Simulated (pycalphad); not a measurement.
All values are pycalphad results on the COST 507 light-alloy database (1999) (1 atm), not direct measurements. These are 1990s assessments: newer ones move some temperatures and phases. Phase fractions are per mole of atoms.

### Question
Give the equilibrium state of Al-61.3Ta (at.%) at 1950 K.

### Answer
SIGMA, fraction 0.810, with 64.0 Ta at.%; liquid, fraction 0.190, with 49.6 Ta at.%.

Database names, with the compositions (at.%) that they take in these runs: SIGMA: Ta 61-71 Al 29-39.
